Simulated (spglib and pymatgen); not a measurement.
## KLuS₂ structure problem

Consider the following.

```yaml
crystal:
  lattice:
    - [1.97165, 1.13833, 7.29738]
    - [-1.97165, 1.13833, 7.29738]
    - [0.00000, -2.27666, 7.29738]
  atoms:
    - { symbol: K, position: [0.00000, 0.00000, 0.00000] }
    - { symbol: Lu, position: [0.50000, 0.50000, 0.50000] }
    - { symbol: S, position: [0.76704, 0.76704, 0.76704] }
    - { symbol: S, position: [0.23296, 0.23296, 0.23296] }
```

**Question.** Reduce this cell to its standard setting and name the space group.

**Answer.** Trigonal, point group -3m, Pearson symbol hR4; the primitive cell holds 4 atoms. Sites, in one of the equivalent choices of origin:

Space group R-3m, hexagonal axes (No. 166); a = b = 3.943 Å, c = 21.892 Å, α = β = 90.00°, γ = 120.00°

| atom | site | symmetry | x | y | z |
|---|---|---|---|---|---|
| K | 3a | -3m | 0.0000 | 0.0000 | 0.0000 |
| Lu | 3b | -3m | 0.0000 | 0.0000 | 0.5000 |
| S | 6c | 3m | 0.0000 | 0.0000 | 0.2330 |

Structure: Materials Project mp-1007636, relaxed with DFT. (spglib and pymatgen; tolerance 0.01 Å.)
